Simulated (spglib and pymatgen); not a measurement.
Space group Fm-3m (No. 225); a = 8.615 Å, b = 8.615 Å, c = 8.615 Å, α = 90.00°, β = 90.00°, γ = 90.00°

```csv
atom,site,symmetry,x,y,z
Rb,8c,-43m,0.2500,0.2500,0.2500
Na,4b,m-3m,0.5000,0.5000,0.5000
Fe,4a,m-3m,0.0000,0.0000,0.0000
F,24e,4m.m,0.0000,0.0000,0.2287
```

Question: How many optical modes are there at Γ, of which symmetry, and which show in IR and Raman spectra?

Answer: Point group m-3m, 10 atoms in the primitive cell, 30 modes. Γ = A1g + Eg + T1g + 2T2g + 5T1u + T2u. Acoustic: T1u. IR active: 4T1u. Raman active: A1g + Eg + 2T2g. Silent: T1g + T2u. (Labels as in phonopy's character tables, standard setting.)

Question: State what symmetry allows for the dielectric, piezoelectric and elastic tensors.

Answer: 
- Point group: m-3m
- Centre of inversion: yes
- Chiral (Sohncke) group: no
- Spontaneous polarisation: forbidden
- Dielectric tensor: 1 independent; non-zero ε11, ε22, ε33
- Piezoelectric tensor: all zero
- Elastic tensor: 3 independent; non-zero C11, C12, C13, C22, C23, C33, C44, C55, C66

(Cartesian frame: a along x, b in the xy plane; Voigt indices.)

Structure: Materials Project mp-558078, relaxed with DFT. (spglib and pymatgen; tolerance 0.01 Å.)
